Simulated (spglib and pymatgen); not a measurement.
**Na$_{2}$CuPCO$_{7}$ structure problem**

Space group P2₁/m (No. 11); a = 5.179 Å, b = 6.441 Å, c = 9.021 Å, α = γ = 90.00°, β = 90.12°

```csv
atom,site,symmetry,x,y,z
Na,4f,1,0.7686,0.0063,0.2426
Cu,2e,m,0.2214,0.7500,0.3564
P,2e,m,0.2936,0.2500,0.4252
C,2e,m,0.2721,0.7500,0.0744
O,2e,m,0.7162,0.2500,0.0651
O,2e,m,0.0535,0.7500,0.1450
O,2e,m,0.4741,0.7500,0.1596
O,4f,1,0.2104,0.0594,0.3311
O,2e,m,0.1654,0.2500,0.5795
O,2e,m,0.5944,0.2500,0.4460
```

Q: Compute the powder pattern for Cu Kα radiation (λ = 1.54184 Å).

A: Simulated powder pattern, Cu Kα, λ = 1.54184 Å (kinematic, ideal powder, no thermal factors, no anomalous dispersion; the 30 strongest lines at most, above 1 %, up to 2θ = 90°):

```tsv
2θ (°)	d (Å)	I/Imax (%)	hkl
9.80	9.021	100	(001)
16.91	5.242	37	(011)
19.75	4.496	7.3	(-1 0 1)
19.78	4.487	8.6	(101)
22.02	4.036	22	(110)
24.17	3.682	11	(111)
26.17	3.405	32	(-1 0 2)
26.23	3.398	11	(102)
27.70	3.220	27	(020)
29.45	3.033	6.4	(021)
29.73	3.005	5.8	(112)
34.21	2.621	17	(022)
34.25	2.618	17	(-1 2 1)
34.27	2.616	14	(121)
34.46	2.603	11	(-1 0 3)
34.64	2.590	27	(200)
36.06	2.490	6.6	(-2 0 1)
37.32	2.409	13	(113)
42.60	2.122	8.9	(-2 1 2)
43.32	2.089	9.5	(031)
45.75	1.983	6.6	(130)
46.32	1.960	5.9	(203)
49.33	1.847	13	(024)
52.68	1.737	8.3	(015)
53.76	1.705	5.8	(-1 0 5)
53.84	1.703	5.9	(105)+(-2 0 4)
55.53	1.655	7.0	(133)
57.08	1.613	6.7	(-3 0 2)
57.21	1.610	11	(040)
63.89	1.457	5.3	(313)
```

The structure is the DFT-relaxed one (GGA, GGA+U or r2SCAN) of Materials Project entry mp-767534. By spglib and pymatgen, symprec 0.01 Å.
